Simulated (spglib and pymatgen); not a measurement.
Simulated powder pattern, Co Kα, λ = 1.79026 Å (kinematic, ideal powder, no thermal factors, no anomalous dispersion; the 14 strongest lines at most, above 1 %, up to 2θ = 90°):

| 2θ (°) | I/Imax (%) |
|---|---|
| 31.38 | 28 |
| 32.77 | 30 |
| 37.30 | 70 |
| 40.57 | 69 |
| 41.69 | 100 |
| 51.42 | 66 |
| 56.51 | 21 |
| 60.02 | 25 |
| 61.49 | 18 |
| 67.47 | 33 |
| 75.69 | 22 |
| 76.89 | 16 |
| 82.92 | 22 |
| 87.56 | 15 |

### Question
Pick the candidate that matches the pattern.
A. SmSiPt3, P4mm (No. 99), a = b = 4.0651 Å, c = 5.4611 Å, α = β = γ = 90.00°
B. CeSiPt3, P4mm (No. 99), a = b = 4.0768 Å, c = 5.4926 Å, α = β = γ = 90.00°
C. ErSiPt, Pnma (No. 62), a = 6.9170 Å, b = 4.2535 Å, c = 7.3936 Å, α = β = γ = 90.00°
D. Er(SiPt)2, P4/nmm, origin choice 1 (No. 129), a = b = 4.1264 Å, c = 9.9305 Å, α = β = γ = 90.00°

### Answer
D, Er(SiPt)2, P4/nmm, origin choice 1 (No. 129), a = b = 4.1264 Å, c = 9.9305 Å, α = β = γ = 90.00°

Other candidates: CeSiPt3, DFT-relaxed, Materials Project mp-1207119; ErSiPt, DFT-relaxed, Materials Project mp-1102879; SmSiPt3, DFT-relaxed, Materials Project mp-1207210.

Structure: Materials Project mp-1079518, relaxed with DFT. (spglib and pymatgen; tolerance 0.01 Å.)
